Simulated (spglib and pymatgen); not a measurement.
```cif
data_Al24Ho6Os8
_chemical_formula_sum 'Ho6 Al24 Os8'
_space_group_name_H-M_alt 'P63/mmc'
_space_group_IT_number 194
_space_group_name_Hall '-P 6c 2c'
_cell_length_a 8.76460
_cell_length_b 8.76460
_cell_length_c 9.50183
_cell_angle_alpha 90.000
_cell_angle_beta 90.000
_cell_angle_gamma 120.000
loop_
_atom_site_label
_atom_site_type_symbol
_atom_site_symmetry_multiplicity
_atom_site_Wyckoff_symbol
_atom_site_fract_x
_atom_site_fract_y
_atom_site_fract_z
_atom_site_occupancy
Ho1 Ho 6 h 0.19339 0.38678 0.25000 1
Al1 Al 4 f 0.33333 0.66667 0.01201 1
Al2 Al 12 k 0.32624 0.16312 0.07531 1
Al3 Al 6 h 0.56097 0.12194 0.25000 1
Al4 Al 2 b 0.00000 0.00000 0.25000 1
Os1 Os 6 g 0.50000 0.50000 0.50000 1
Os2 Os 2 a 0.00000 0.00000 0.00000 1
```

Problem. What layers does a cut along (110) meet, and what is the surface unit cell?

Solution. Surface mesh 9.502 Å × 15.181 Å, angle 90.0°, area 144.24 Å². The stacking repeats (up to a lateral shift) every 4.382 Å. Layers (atoms within 0.1 Å grouped), per mesh:

```tsv
layer	height (Å)	atoms	gap to next (Å)
1	0.00	Al12 Ho2 Os4	1.39
2	1.39	Al2	0.45
3	1.84	Ho2	0.35
4	2.19	Al8 Os4	0.35
5	2.54	Ho2	0.45
6	2.99	Al2	1.39
```

Coordinates from mp-1212256 of the Materials Project (computed, not measured). By spglib and pymatgen, symprec 0.01 Å.
